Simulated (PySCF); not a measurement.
Gas-phase reaction: SiCl4 ⇌ Si + 4 Cl

Method: PySCF energies plus ideal-gas RRHO corrections (1 bar). 'Table' is the NASA 1993 thermochemical table (part measured, part estimated). † marks an energy on the PBE0/def2-TZVP geometry and frequencies. MP2 and CCSD(T) freeze the core. Open shells (unrestricted): Si (multiplicity 3, electronic degeneracy 9), Cl (multiplicity 2, electronic degeneracy 6); the rest are closed-shell singlets. Spin-orbit splitting is ignored; it lowers the true energy and changes the entropy of Si, Cl. MP2 isn't extrapolated to the basis-set limit; its ΔH°(298 K) is 1498.8 kJ in def2-SVP and 1637.4 kJ in def2-TZVPP. CCSD(T) isn't extrapolated to the basis-set limit; its ΔH°(298 K) is 1423.7 kJ in def2-SVP and 1538.4 kJ in def2-TZVPP. The harmonic model lacks anharmonicity and excited electronic states, which grow with temperature; levels with a mode under 35 cm⁻¹ are left out. The table's entry may be an old estimate for SiCl4 (not checked at source).

ΔH° and ΔS° at 298 K: table 1598 kJ, 498 J/K; BLYP/def2-TZVP† 1496 kJ, 510 J/K; CCSD(T)/def2-TZVPP† 1538 kJ, 510 J/K; HF/def2-TZVP† 1179 kJ, 510 J/K; MP2/def2-SVP† 1499 kJ, 510 J/K; LDA/def2-TZVP† 1852 kJ, 510 J/K.

Problem. With the heat capacities included, give log10 K at 800, 1200, 1400, 1600, 1800 K for each.

Solution. 
```csv
T (K),table,BLYP/def2-TZVP†,CCSD(T)/def2-TZVPP†,HF/def2-TZVP†,MP2/def2-SVP†,LDA/def2-TZVP†
800,-78.1,-70.9,-73.7,-50.2,-71.1,-94.2
1200,-43.1,-38.3,-40.2,-24.5,-38.5,-53.8
1400,-33.2,-29.0,-30.6,-17.2,-29.1,-42.3
1600,-25.7,-22.0,-23.4,-11.7,-22.1,-33.7
1800,-19.9,-16.6,-17.9,-7.4,-16.7,-26.9
```
Ten kJ in ΔG° is worth 0.65 decades in K at 800 K and 0.29 at 1800 K. Holding ΔH° and ΔS° at their 298 K values would give -20.4 (table), -16.8 (BLYP/def2-TZVP†), -18.0 (CCSD(T)/def2-TZVPP†) at 1800 K.
